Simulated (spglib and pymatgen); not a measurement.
Li2MnSnS4 structure problem

Input:

```yaml
crystal:
  lattice:
    - [13.66477, 0.00000, 0.00000]
    - [0.00000, 7.97614, 0.00000]
    - [0.00000, 0.00000, 6.42421]
  atoms:
    - { symbol: Li, position: [0.33540, 0.99940, 0.63880] }
    - { symbol: Li, position: [0.66460, 0.00060, 0.13880] }
    - { symbol: Li, position: [0.16460, 0.49940, 0.13880] }
    - { symbol: Li, position: [0.83540, 0.50060, 0.63880] }
    - { symbol: Li, position: [0.57960, 0.75470, 0.64080] }
    - { symbol: Li, position: [0.42040, 0.24530, 0.14080] }
    - { symbol: Li, position: [0.92040, 0.25470, 0.14080] }
    - { symbol: Li, position: [0.07960, 0.74530, 0.64080] }
    - { symbol: Mn, position: [0.16570, 0.99290, 0.13620] }
    - { symbol: Mn, position: [0.83430, 0.00710, 0.63620] }
    - { symbol: Mn, position: [0.33430, 0.49290, 0.63620] }
    - { symbol: Mn, position: [0.66570, 0.50710, 0.13620] }
    - { symbol: Sn, position: [0.41420, 0.74360, 0.13560] }
    - { symbol: Sn, position: [0.58580, 0.25640, 0.63560] }
    - { symbol: Sn, position: [0.08580, 0.24360, 0.63560] }
    - { symbol: Sn, position: [0.91420, 0.75640, 0.13560] }
    - { symbol: S, position: [0.58000, 0.75160, 0.25970] }
    - { symbol: S, position: [0.42000, 0.24840, 0.75970] }
    - { symbol: S, position: [0.92000, 0.25160, 0.75970] }
    - { symbol: S, position: [0.08000, 0.74840, 0.25970] }
    - { symbol: S, position: [0.41080, 0.74430, 0.76070] }
    - { symbol: S, position: [0.58920, 0.25570, 0.26070] }
    - { symbol: S, position: [0.08920, 0.24430, 0.26070] }
    - { symbol: S, position: [0.91080, 0.75570, 0.76070] }
    - { symbol: S, position: [0.33270, 0.49650, 0.26110] }
    - { symbol: S, position: [0.66730, 0.50350, 0.76110] }
    - { symbol: S, position: [0.16730, 0.99650, 0.76110] }
    - { symbol: S, position: [0.83270, 0.00350, 0.26110] }
    - { symbol: S, position: [0.33270, 0.99190, 0.25910] }
    - { symbol: S, position: [0.66730, 0.00810, 0.75910] }
    - { symbol: S, position: [0.16730, 0.49190, 0.75910] }
    - { symbol: S, position: [0.83270, 0.50810, 0.25910] }
```

### Question
Determine the space group and list the independent atoms.

### Answer
Orthorhombic, point group mm2, Pearson symbol oP32; the primitive cell holds 32 atoms. Sites, in one of the equivalent choices of origin:

Space group Pna2₁ (No. 33); a = 13.665 Å, b = 7.976 Å, c = 6.424 Å, α = β = γ = 90.00°

```json
[
 {"atom": "Li", "site": "4a", "symmetry": "1", "x": "0.1646", "y": "0.4994", "z": "0.1388"},
 {"atom": "Li", "site": "4a", "symmetry": "1", "x": "0.4204", "y": "0.2453", "z": "0.1408"},
 {"atom": "Mn", "site": "4a", "symmetry": "1", "x": "0.1657", "y": "0.9929", "z": "0.1362"},
 {"atom": "Sn", "site": "4a", "symmetry": "1", "x": "0.0858", "y": "0.2436", "z": "0.6356"},
 {"atom": "S", "site": "4a", "symmetry": "1", "x": "0.0800", "y": "0.7484", "z": "0.2597"},
 {"atom": "S", "site": "4a", "symmetry": "1", "x": "0.0892", "y": "0.2443", "z": "0.2607"},
 {"atom": "S", "site": "4a", "symmetry": "1", "x": "0.3327", "y": "0.4965", "z": "0.2611"},
 {"atom": "S", "site": "4a", "symmetry": "1", "x": "0.1673", "y": "0.4919", "z": "0.7591"}
]
```

Structure: Materials Project mp-1195603, relaxed with DFT. Analysis: spglib and pymatgen, 0.01 Å.
